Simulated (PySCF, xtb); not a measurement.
Bonds broken one at a time in the series SiF3-X. Isolated molecules, 0 K electronic values unless said otherwise. One relaxed conformer stands for each flexible species; it need not be the lowest. Strings in code marks are SMILES.

Quantity: homolytic bond dissociation enthalpy at 298 K (no spin–orbit term), in kcal/mol. Enthalpy corrections at 298 K come from GFN2-xTB frequencies (xtb).

Level 1: B3LYP/3-21G // r2SCAN-D4/def2-TZVP (PySCF)
Level 2: M06-2X/6-31G* // r2SCAN-D4/def2-TZVP (PySCF)
Level 3: PBE/6-31G* // r2SCAN-D4/def2-TZVP (PySCF)
Level 4: frozen-core MP2/6-31G* // r2SCAN-D4/def2-TZVP (PySCF)

```tsv
species	level 1	level 2	level 3	level 4
Si–Cl bond of `F[Si](F)(F)Cl`, giving `F[Si](F)F` and `[Cl]`	___	115.6	___	___
Si–F bond of `C[Si](F)(F)F`, giving `C[Si](F)F` and `[F]`	149.9	163.2	162.4	165.2
Si–F bond of `N[Si](F)(F)F`, giving `N[Si](F)F` and `[F]`	150.0	163.2	160.6	___
B–Si bond of `B[Si](F)(F)F`, giving `F[Si](F)F` and `[BH2]`	102.7	96.0	95.1	93.2
F–Si bond of `F[Si](F)(F)F`, giving `F[Si](F)F` and `[F]`	145.5	___	160.5	163.6
C–Si bond of `C[Si](F)(F)F`, giving `F[Si](F)F` and `[CH3]`	___	104.2	___	101.8
Si–Br bond of `F[Si](F)(F)Br`, giving `F[Si](F)F` and `[Br]`	83.1	97.4	100.9	99.5
N–Si bond of `N[Si](F)(F)F`, giving `F[Si](F)F` and `[NH2]`	124.2	120.6	113.5	___
F–Si bond of `F[Si](F)(F)[SeH]`, giving `F[Si](F)[SeH]` (F–Si–Se–H torsion 62°) and `[F]`	137.7	___	___	159.0
F–Si bond of `F[Si](F)(F)Cl`, giving `F[Si](F)Cl` and `[F]`	139.5	158.3	157.4	160.8
F–Si bond of `F[Si](F)(F)S`, giving `F[Si](F)S` (F–Si–S–H torsion 62°) and `[F]`	___	157.8	156.7	160.5
Si–S bond of `F[Si](F)(F)S`, giving `F[Si](F)F` and `[SH]`	79.9	95.2	94.3	___
```

**Question.** Complete the blanks.

**Answer.** 
- Si–Cl bond of `F[Si](F)(F)Cl`, giving `F[Si](F)F` and `[Cl]`, level 1: 94.5
- Si–Cl bond of `F[Si](F)(F)Cl`, giving `F[Si](F)F` and `[Cl]`, level 3: 113.9
- Si–Cl bond of `F[Si](F)(F)Cl`, giving `F[Si](F)F` and `[Cl]`, level 4: 112.3
- Si–F bond of `N[Si](F)(F)F`, giving `N[Si](F)F` and `[F]`, level 4: 165.0
- F–Si bond of `F[Si](F)(F)F`, giving `F[Si](F)F` and `[F]`, level 2: 162.0
- C–Si bond of `C[Si](F)(F)F`, giving `F[Si](F)F` and `[CH3]`, level 1: 108.2
- C–Si bond of `C[Si](F)(F)F`, giving `F[Si](F)F` and `[CH3]`, level 3: 101.0
- N–Si bond of `N[Si](F)(F)F`, giving `F[Si](F)F` and `[NH2]`, level 4: 118.6
- F–Si bond of `F[Si](F)(F)[SeH]`, giving `F[Si](F)[SeH]` (F–Si–Se–H torsion 62°) and `[F]`, level 2: 156.3
- F–Si bond of `F[Si](F)(F)[SeH]`, giving `F[Si](F)[SeH]` (F–Si–Se–H torsion 62°) and `[F]`, level 3: 155.2
- F–Si bond of `F[Si](F)(F)S`, giving `F[Si](F)S` (F–Si–S–H torsion 62°) and `[F]`, level 1: 139.3
- Si–S bond of `F[Si](F)(F)S`, giving `F[Si](F)F` and `[SH]`, level 4: 92.3
